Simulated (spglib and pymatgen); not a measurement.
Space group Cmcm (No. 63); a = 4.2534 Å, b = 15.8344 Å, c = 6.7053 Å, α = β = γ = 90.00°

| atom | site | symmetry | x | y | z |
|---|---|---|---|---|---|
| Ce | 4c | m2m | 0.0000 | 0.3857 | 0.2500 |
| Al | 4c | m2m | 0.0000 | 0.5720 | 0.2500 |
| Al | 4a | 2/m.. | 0.0000 | 0.0000 | 0.0000 |
| Al | 8f | m.. | 0.0000 | 0.1844 | 0.0527 |
| Pd | 4c | m2m | 0.0000 | 0.7239 | 0.2500 |

### Question
Generate every atomic position in the conventional cell.

### Answer
24 atoms, in fractional coordinates:

```json
[
 {"atom": "Ce", "x": "0.0000", "y": "0.3857", "z": "0.2500"},
 {"atom": "Ce", "x": "0.0000", "y": "0.6143", "z": "0.7500"},
 {"atom": "Ce", "x": "0.5000", "y": "0.1143", "z": "0.7500"},
 {"atom": "Ce", "x": "0.5000", "y": "0.8857", "z": "0.2500"},
 {"atom": "Al", "x": "0.0000", "y": "0.4280", "z": "0.7500"},
 {"atom": "Al", "x": "0.0000", "y": "0.5720", "z": "0.2500"},
 {"atom": "Al", "x": "0.5000", "y": "0.0720", "z": "0.2500"},
 {"atom": "Al", "x": "0.5000", "y": "0.9280", "z": "0.7500"},
 {"atom": "Al", "x": "0.0000", "y": "0.0000", "z": "0.0000"},
 {"atom": "Al", "x": "0.0000", "y": "0.0000", "z": "0.5000"},
 {"atom": "Al", "x": "0.5000", "y": "0.5000", "z": "0.0000"},
 {"atom": "Al", "x": "0.5000", "y": "0.5000", "z": "0.5000"},
 {"atom": "Al", "x": "0.0000", "y": "0.1844", "z": "0.0527"},
 {"atom": "Al", "x": "0.0000", "y": "0.1844", "z": "0.4473"},
 {"atom": "Al", "x": "0.0000", "y": "0.8156", "z": "0.5527"},
 {"atom": "Al", "x": "0.0000", "y": "0.8156", "z": "0.9473"},
 {"atom": "Al", "x": "0.5000", "y": "0.3156", "z": "0.5527"},
 {"atom": "Al", "x": "0.5000", "y": "0.3156", "z": "0.9473"},
 {"atom": "Al", "x": "0.5000", "y": "0.6844", "z": "0.0527"},
 {"atom": "Al", "x": "0.5000", "y": "0.6844", "z": "0.4473"},
 {"atom": "Pd", "x": "0.0000", "y": "0.2761", "z": "0.7500"},
 {"atom": "Pd", "x": "0.0000", "y": "0.7239", "z": "0.2500"},
 {"atom": "Pd", "x": "0.5000", "y": "0.2239", "z": "0.2500"},
 {"atom": "Pd", "x": "0.5000", "y": "0.7761", "z": "0.7500"}
]
```

The structure is the DFT-relaxed one (GGA, GGA+U or r2SCAN) of Materials Project entry mp-1213792. Analysis: spglib and pymatgen, 0.01 Å.
